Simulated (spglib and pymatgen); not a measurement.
# TbTl(PSe3)2 in P2₁

Space group P2₁ (No. 4); a = 6.816 Å, b = 7.615 Å, c = 10.345 Å, α = 90.00°, β = 91.17°, γ = 90.00°

```csv
atom,site,symmetry,x,y,z
Tb,2a,1,0.7158,0.4974,0.5022
Tl,2a,1,0.1824,0.2191,0.9925
P,2a,1,0.3097,0.7269,0.2062
P,2a,1,0.1854,0.5089,0.3253
Se,2a,1,0.0999,0.9377,0.2321
Se,2a,1,0.9095,0.4146,0.2440
Se,2a,1,0.4323,0.3054,0.6711
Se,2a,1,0.3482,0.6336,0.0140
Se,2a,1,0.1287,0.6329,0.5154
Se,2a,1,0.4214,0.3098,0.3313
```

**Question.** Do the factor-group analysis of the Γ-point phonons.

**Answer.** Point group 2, 20 atoms in the primitive cell, 60 modes. Γ = 30A + 30B. Acoustic: A + 2B. IR active: 29A + 28B. Raman active: 29A + 28B. Silent: none. (Labels as in phonopy's character tables, standard setting.)

Structure: Materials Project mp-1105141, relaxed with DFT. (spglib and pymatgen; tolerance 0.01 Å.)
